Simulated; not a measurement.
**What each level gives and costs: MgTe (F-43m, 2 atoms in the cell)**

```
CELL_PARAMETERS angstrom
      0.00000     3.20582     3.20582
      3.20582     0.00000     3.20582
      3.20582     3.20582     0.00000
ATOMIC_POSITIONS crystal
  Mg 0.00000 0.00000 0.00000
  Te 0.75000 0.75000 0.75000
```

Program: an electronic-structure code, PAW files made with PBE; each row names its functional.

Base settings: basis.ecutwfc = 420 eV; kpoints.mp_grid.grid = 7 7 7; hamiltonian.xc = pbe0; hamiltonian.pseudopotentials = {kind: paw} (the program's default PAW files); scf.occupations.method = fixed.

Differences are taken from PBE0, a reference of convenience: it is no measurement, and no ranking of the functionals follows.

Core times come from one kind of shared machine and are given to one figure; runs under 30 s give none.

The starting cell comes from a database of computed structures (which also holds hypothetical and non-ambient phases and stackings), without a prior relaxation at this level. Its lattice was rescaled by a random factor within 2.5 % of one. Spin-orbit coupling is off. The program's pressure includes its estimate of the finite-basis (Pulay) stress.

```
level  gap on the mesh less reference (eV)  pressure less reference (GPa)  core time / reference (rough)
-----  -----------------------------------  -----------------------------  -----------------------------
PBE                                 -1.495                           0.77                              –
HSE06                               -0.635                           0.02                            1.0
PBE0                                 0.000                           0.00                              1
```

Keys are those of the program.
